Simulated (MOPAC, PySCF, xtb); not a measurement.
Precursor series Mo F-CH3. All species are isolated molecules in the gas phase. One relaxed conformer stands for each flexible species; it need not be the lowest.

Quantity: redistribution energy (mixed species minus the weighted end members), in kcal/mol. Semi-empirical values (MOPAC) are differences of heats of formation.

Level 1: M06-2X/6-31G* (LANL2DZ on Mo) // BP86-D3(BJ)/def2-SVP (PySCF)
Level 2: PBE/6-31G* (LANL2DZ on Mo) // BP86-D3(BJ)/def2-SVP (PySCF)
Level 3: AM1 // BP86-D3(BJ)/def2-SVP (MOPAC)
Level 4: GFN2-xTB (xtb)

| species | level 1 | level 2 | level 3 | level 4 |
|---|---|---|---|---|
| 2 of 6 F replaced by CH3: [Mo(F)4(CH3)2] | -20.1 | ? | ? | -2.62 |
| 4 of 6 F replaced by CH3: [Mo(F)2(CH3)4] | -20.4 | ? | -8.23 | ? |
| 1 of 6 F replaced by CH3: [Mo(F)5(CH3)] | -11.3 | -2.54 | ? | 2.90 |
| 5 of 6 F replaced by CH3: [Mo(F)(CH3)5] | -13.7 | -8.43 | -4.93 | 0.53 |
| 3 of 6 F replaced by CH3: [Mo(F)3(CH3)3] | -18.6 | -8.33 | -9.08 | 11.2 |

Question: Some entries are withheld; supply them.

Answer: 
- 2 of 6 F replaced by CH3: [Mo(F)4(CH3)2], level 2: -9.42
- 2 of 6 F replaced by CH3: [Mo(F)4(CH3)2], level 3: -12.9
- 4 of 6 F replaced by CH3: [Mo(F)2(CH3)4], level 2: -11.5
- 4 of 6 F replaced by CH3: [Mo(F)2(CH3)4], level 4: 3.09
- 1 of 6 F replaced by CH3: [Mo(F)5(CH3)], level 3: -16.8
